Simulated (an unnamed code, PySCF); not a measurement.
Al(H)2(iPr) (C3H9Al), SMILES C[CH](C)[AlH2]. Atoms are numbered in the order given.

```xyz
13

Al    -0.5244     1.3873     0.3674
H     -1.1886     1.6364     1.7931
H     -0.2081     2.6322    -0.5740
C     -0.1484    -0.4458    -0.2469
C      0.0790    -1.4350     0.9074
C      0.9806    -0.5160    -1.2874
H     -1.0885    -0.7460    -0.7585
H      0.1817    -2.4721     0.5400
H      1.0039    -1.2011     1.4636
H     -0.7488    -1.4213     1.6356
H      0.8025     0.1594    -2.1404
H      1.0985    -1.5379    -1.6912
H      1.9533    -0.2331    -0.8475
```

The structure is a stationary point at ωB97X-D3(BJ)/def2-SVP. The structure was generated by enumeration; whether it is a known compound was not checked.

Two levels are set side by side: PBE-D3(BJ)/def2-SVP (unnamed code) and ωB97X-D3(BJ)/def2-SVP (PySCF). Each level has its own optimised geometry; the coordinates shown are those of the second. Frequencies come from the Hessian of PySCF at each geometry. Differences are taken from unrounded values.

```tsv
quantity	ωB97X-D3(BJ)	PBE-D3(BJ)	PBE-D3(BJ) minus ωB97X-D3(BJ)
mean bond length (Å)	1.330	1.339	0.009
bond Al1–C4 (Å)	1.970	1.987	0.017
bond C4–C5 (Å)	1.537	1.538	0.001
bond C4–C6 (Å)	1.537	1.538	0.001
bond Al1–H2 (Å)	1.592	1.607	0.015
bond Al1–H3 (Å)	1.592	1.607	0.015
bond C4–H7 (Å)	1.112	1.121	0.010
bond C5–H8 (Å)	1.105	1.113	0.008
bond C5–H9 (Å)	1.104	1.112	0.007
bond C5–H10 (Å)	1.103	1.110	0.007
bond C6–H11 (Å)	1.103	1.110	0.007
bond C6–H12 (Å)	1.105	1.113	0.008
bond C6–H13 (Å)	1.104	1.112	0.007
highest harmonic wavenumber (cm⁻¹)	3139	3042	-97
mean harmonic wavenumber (cm⁻¹)	1414	1358	-56
zero-point energy (kcal/mol)	66.71	64.07	-2.63
```

GGA bonds tend to be longer and softer than those of functionals with exact exchange. Differences between two approximate levels are no errors against the true value.
